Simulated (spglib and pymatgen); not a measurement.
The cell below is in an arbitrary setting: basis, origin, orientation and order of atoms are not standard.

```cif
data_Fe12P7Zr2
_chemical_formula_sum 'Fe12 P7 Zr2'
_space_group_name_H-M_alt 'P 1'
_space_group_IT_number 1
_cell_length_a 9.12001
_cell_length_b 9.75701
_cell_length_c 9.12001
_cell_angle_alpha 62.137
_cell_angle_beta 60.000
_cell_angle_gamma 117.863
loop_
_space_group_symop_operation_xyz
  'x, y, z'
loop_
_atom_site_label
_atom_site_type_symbol
_atom_site_fract_x
_atom_site_fract_y
_atom_site_fract_z
_atom_site_occupancy
Fe1 Fe 0.44920 0.35989 0.00291 1
Fe2 Fe 0.53040 0.85989 0.44351 1
Fe3 Fe 0.43940 0.85989 0.22161 1
Fe4 Fe 0.00550 0.85989 0.26871 1
Fe5 Fe 0.10830 0.35989 0.49301 1
Fe6 Fe 0.05260 0.85989 0.65551 1
Fe7 Fe 0.61230 0.35989 0.32441 1
Fe8 Fe 0.76150 0.35989 0.66531 1
Fe9 Fe 0.78680 0.35989 0.97761 1
Fe10 Fe 0.27690 0.35989 0.82841 1
Fe11 Fe 0.22740 0.85989 0.95581 1
Fe12 Fe 0.73970 0.85989 0.74651 1
P1 P 0.07580 0.35989 0.75361 1
P2 P 0.16583 0.85989 0.38195 1
P3 P 0.74730 0.85989 0.49781 1
P4 P 0.46850 0.85989 0.96341 1
P5 P 0.28170 0.85989 0.68461 1
P6 P 0.53750 0.35989 0.60031 1
P7 P 0.38420 0.35989 0.29191 1
Zr1 Zr 0.83250 0.85989 0.04861 1
Zr2 Zr 0.99917 0.35989 0.21528 1
```

Task: Find the space group, the conventional cell and the occupied Wyckoff positions.

Result: Hexagonal, point group -6, Pearson symbol hP21; the primitive cell holds 21 atoms. Sites, in one of the equivalent choices of origin:

Space group P-6 (No. 174); a = 9.120 Å, b = 9.120 Å, c = 3.468 Å, α = 90.00°, β = 90.00°, γ = 120.00°

```json
[
 {"atom": "Zr", "site": "1e", "symmetry": "-6..", "x": "0.6667", "y": "0.3333", "z": "0.0000"},
 {"atom": "Zr", "site": "1b", "symmetry": "-6..", "x": "0.0000", "y": "0.0000", "z": "0.5000"},
 {"atom": "Fe", "site": "3j", "symmetry": "m..", "x": "0.2718", "y": "0.0312", "z": "0.0000"},
 {"atom": "Fe", "site": "3j", "symmetry": "m..", "x": "0.0598", "y": "0.5534", "z": "0.0000"},
 {"atom": "Fe", "site": "3k", "symmetry": "m..", "x": "0.3869", "y": "0.2777", "z": "0.5000"},
 {"atom": "Fe", "site": "3k", "symmetry": "m..", "x": "0.2124", "y": "0.4500", "z": "0.5000"},
 {"atom": "P", "site": "3j", "symmetry": "m..", "x": "0.2175", "y": "0.2481", "z": "0.0000"},
 {"atom": "P", "site": "3k", "symmetry": "m..", "x": "0.4617", "y": "0.0766", "z": "0.5000"},
 {"atom": "P", "site": "1c", "symmetry": "-6..", "x": "0.3333", "y": "0.6667", "z": "0.0000"}
]
```

The structure is the DFT-relaxed one (GGA, GGA+U or r2SCAN) of Materials Project entry mp-540809. By spglib and pymatgen, symprec 0.01 Å.
